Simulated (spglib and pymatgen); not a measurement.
# YZnPd: one structure

```yaml
crystal:
  lattice:
    - [7.24456, 0.00000, 0.00000]
    - [-3.62228, 6.27397, 0.00000]
    - [0.00000, 0.00000, 3.87192]
  atoms:
    - { symbol: Y, position: [0.00000, 0.59569, 0.00000] }
    - { symbol: Y, position: [0.59569, 0.00000, 0.00000] }
    - { symbol: Y, position: [0.40431, 0.40431, 0.00000] }
    - { symbol: Zn, position: [0.00000, 0.24999, 0.50000] }
    - { symbol: Zn, position: [0.24999, 0.00000, 0.50000] }
    - { symbol: Zn, position: [0.75001, 0.75001, 0.50000] }
    - { symbol: Pd, position: [0.00000, 0.00000, 0.00000] }
    - { symbol: Pd, position: [0.66667, 0.33333, 0.50000] }
    - { symbol: Pd, position: [0.33333, 0.66667, 0.50000] }
```

**Question.** Give the reciprocal lattice vectors (with 2π) and the volume of the Brillouin zone.

**Answer.** rows in 1/Å:
```
0.8673  0.5007  0.0000
0.0000  1.0015  0.0000
0.0000  0.0000  1.6228
```

Zone volume 1.409 Å⁻³.

**Question.** How many irreducible k-points remain of a Γ-centred 4×4×6 mesh, with time reversal?

**Answer.** 16 of 96.

The structure is the DFT-relaxed one (GGA, GGA+U or r2SCAN) of Materials Project entry mp-1078813. By spglib and pymatgen, symprec 0.01 Å.
